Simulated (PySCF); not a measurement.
The scaffold benzene 1,4 carries different groups X. Isolated molecules, 0 K electronic values unless said otherwise. One relaxed conformer stands for each flexible species; it need not be the lowest. Strings in code marks are SMILES. All members: neutral, multiplicity 1. Level: B3LYP-D3(BJ)/def2-SVP (PySCF). B3LYP has the VWN-RPA correlation part, as in Gaussian. Delta-SCF ions had no search for a lower state.  The removal energy is E(N − 1 electrons) − E(N electrons) at the parent's geometry; ε(HOMO) is measured against the vacuum level.

| species | −ε(HOMO) (eV) | vertical ionisation energy (Delta-SCF) (eV) |
|---|---|---|
| `Oc1ccc(O)cc1` (H–O–C–C torsion 0°, C–C–O–H torsion -180°) | 5.57 | 7.74 |
| `C#Cc1ccc(C#C)cc1` | 6.40 | withheld |
| `Fc1ccc(F)cc1` | 6.82 | 9.11 |
| `Bc1ccc(B)cc1` (H–B–C–C torsion 0°, C–C–B–H torsion 180°) | 7.45 | 9.50 |
| `FC(F)(F)c1ccc(C(F)(F)F)cc1` | 7.99 | 10.15 |

Fit vertical ionisation energy (Delta-SCF) = a + b·x to the 4 complete rows by least squares, with x = −ε(HOMO) in eV. Give a, b and the rms residual, and predict the withheld value.

Means of the 4 rows: x̄ = 6.9575, ȳ = 9.125 eV. Σ(x − x̄)² = 3.2527 and Σ(x − x̄)(y − ȳ) = 3.1668, so b = 0.974 and a = ȳ − b·x̄ = 2.348 eV. The rms residual is 0.082 eV. At x = 6.4 the line gives 8.58 eV. The run for `C#Cc1ccc(C#C)cc1` gave 8.20 eV, so the line is off by 0.38 eV, more than twice the rms residual.

Codes: PySCF.
